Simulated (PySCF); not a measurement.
Gas-phase reaction: 4 CF4 + 2 CF → 3 C2F6

Method: PySCF energies plus ideal-gas RRHO corrections (1 bar). † marks an energy on the PBE0/def2-TZVP geometry and frequencies; other levels use their own. MP2 and CCSD(T) freeze the core. 6-31G* has spherical d functions here. Open shells (unrestricted): CF (multiplicity 2, electronic degeneracy 4); the rest are closed-shell singlets. Spin-orbit splitting is ignored; it lowers the true energy and changes the entropy of CF. B3LYP is the form with VWN-RPA correlation. MP2 isn't extrapolated to the basis-set limit; its ΔH°(298 K) is -796.1 kJ in def2-SVP and -810.4 kJ in def2-TZVPP. CCSD(T) isn't extrapolated to the basis-set limit. The harmonic model lacks anharmonicity and excited electronic states, which grow with temperature; levels with a mode under 35 cm⁻¹ are left out. Internal rotation in C2F6 is treated as a harmonic vibration of one conformer, which makes the entropy rough.

```json
[
 {"level": "B3LYP/6-31G*", "ΔE electronic, kJ": "-807", "ΔH°(298 K), kJ": "-779", "ΔS°(298 K), J/K": "-469", "ΔG°(1600 K), kJ": "-64"},
 {"level": "B3LYP/def2-TZVP†", "ΔE electronic, kJ": "-766", "ΔH°(298 K), kJ": "-737", "ΔS°(298 K), J/K": "-477", "ΔG°(1600 K), kJ": "-8"},
 {"level": "BLYP/def2-TZVP†", "ΔE electronic, kJ": "-741", "ΔH°(298 K), kJ": "-712", "ΔS°(298 K), J/K": "-477", "ΔG°(1600 K), kJ": "16"},
 {"level": "CCSD(T)/def2-SVP†", "ΔE electronic, kJ": "-784", "ΔH°(298 K), kJ": "-755", "ΔS°(298 K), J/K": "-477", "ΔG°(1600 K), kJ": "-26"},
 {"level": "MP2/def2-SVP†", "ΔE electronic, kJ": "-825", "ΔH°(298 K), kJ": "-796", "ΔS°(298 K), J/K": "-477", "ΔG°(1600 K), kJ": "-67"},
 {"level": "PBE/def2-TZVP†", "ΔE electronic, kJ": "-831", "ΔH°(298 K), kJ": "-802", "ΔS°(298 K), J/K": "-477", "ΔG°(1600 K), kJ": "-73"},
 {"level": "PBE0/def2-QZVP†", "ΔE electronic, kJ": "-824", "ΔH°(298 K), kJ": "-795", "ΔS°(298 K), J/K": "-477", "ΔG°(1600 K), kJ": "-66"},
 {"level": "PBE0/def2-TZVP", "ΔE electronic, kJ": "-827", "ΔH°(298 K), kJ": "-799", "ΔS°(298 K), J/K": "-477", "ΔG°(1600 K), kJ": "-70"},
 {"level": "r2SCAN/def2-TZVP†", "ΔE electronic, kJ": "-835", "ΔH°(298 K), kJ": "-806", "ΔS°(298 K), J/K": "-477", "ΔG°(1600 K), kJ": "-77"}
]
```
ΔH° is lowest at r2SCAN/def2-TZVP† and highest at BLYP/def2-TZVP†. No reference value is set beside these.
